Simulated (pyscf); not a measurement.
Optimised with ωB97X-D3(BJ)/def2-SVP in PySCF.

Q: For the elementary gas-phase step `[SiH3][SiH]([Cl])[GeH3]` + `[SiH4]` → `[SiH3][SiH]([SiH3])[GeH3]` + `[ClH]` (singlet surface; Cl–Si, H–Si broken, Si–Si, Cl–H formed), what barrier and reaction energy does ωB97M-D3(BJ)/def2-TZVP give, measured from the separated reactants?

A: ΔE‡ = 2.45 eV, ΔE = +0.85 eV. Zero-point energy shifts the barrier by +0.01 eV. It is a four-centre exchange, with an imaginary mode of 650i cm⁻¹. At the saddle there is also a short H–Si contact that neither side keeps. One saddle was located; it need not be the lowest between these sides. Elements up to Kr have no core potential and no relativistic terms here.
